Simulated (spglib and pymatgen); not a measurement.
SmH2 in Fm-3m

```cif
data_H8Sm4
_chemical_formula_sum 'Sm4 H8'
_space_group_name_H-M_alt 'Fm-3m'
_space_group_IT_number 225
_space_group_name_Hall '-F 4 2 3'
_cell_length_a 5.37696
_cell_length_b 5.37696
_cell_length_c 5.37696
_cell_angle_alpha 90.000
_cell_angle_beta 90.000
_cell_angle_gamma 90.000
loop_
_atom_site_label
_atom_site_type_symbol
_atom_site_symmetry_multiplicity
_atom_site_Wyckoff_symbol
_atom_site_fract_x
_atom_site_fract_y
_atom_site_fract_z
_atom_site_occupancy
Sm1 Sm 4 a 0.00000 0.00000 0.00000 1
H1 H 8 c 0.25000 0.25000 0.25000 1
```

Problem. Decompose the zone-centre vibrations into irreducible representations and say which are IR or Raman active.

Solution. Point group m-3m, 3 atoms in the primitive cell, 9 modes. Γ = T2g + 2T1u. Acoustic: T1u. IR active: T1u. Raman active: T2g. Silent: none. (Labels as in phonopy's character tables, standard setting.)

The structure is the DFT-relaxed one (GGA, GGA+U or r2SCAN) of Materials Project entry mp-24658. By spglib and pymatgen, symprec 0.01 Å.
